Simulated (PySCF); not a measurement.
Gas-phase reaction: SiH4 + 2 C3H7 (n-propyl) ⇌ vinylsilane + 2 C2H6

Computed with PySCF (xtb for GFN2) and rigid-rotor harmonic-oscillator thermochemistry at 1 bar. † marks an energy on the PBE0/def2-TZVP geometry and frequencies; other levels use their own. 6-31G* has spherical d functions here. Open shells (unrestricted): C3H7 (n-propyl) (multiplicity 2); the rest are closed-shell singlets. GFN2 has no spin-polarisation term. B3LYP is the form with VWN-RPA correlation. No R ln 2 is added for the mirror-image form of C3H7 (n-propyl). The harmonic model lacks anharmonicity and excited electronic states, which grow with temperature; levels with a mode under 35 cm⁻¹ are left out. Internal rotation in C3H7 (n-propyl), vinylsilane, C2H6 is treated as a harmonic vibration of one conformer, which makes the entropy rough. Warning, point group unlike the PBE0 one: C3H7 (n-propyl) (GFN2-xTB).

ΔH° and ΔS° at 298 K: B3LYP/6-31G* -291 kJ, -37 J/K; BLYP/def2-TZVP† -300 kJ, -39 J/K; GFN2-xTB -320 kJ, -50 J/K; PBE/def2-SVP -286 kJ, -37 J/K.

### Question
With the heat capacities included, give log10 K (1 bar) at 600, 1400, 1600, 1800, 2000 K from B3LYP/6-31G*, BLYP/def2-TZVP†, GFN2-xTB, PBE/def2-SVP.

### Answer
| T (K) | B3LYP/6-31G* | BLYP/def2-TZVP† | GFN2-xTB | PBE/def2-SVP |
|---|---|---|---|---|
| 600 | 23.3 | 24.0 | 25.1 | 22.9 |
| 1400 | 8.4 | 8.7 | 8.8 | 8.3 |
| 1600 | 7.0 | 7.2 | 7.2 | 6.9 |
| 1800 | 5.9 | 6.1 | 6.0 | 5.8 |
| 2000 | 5.0 | 5.2 | 5.1 | 5.0 |
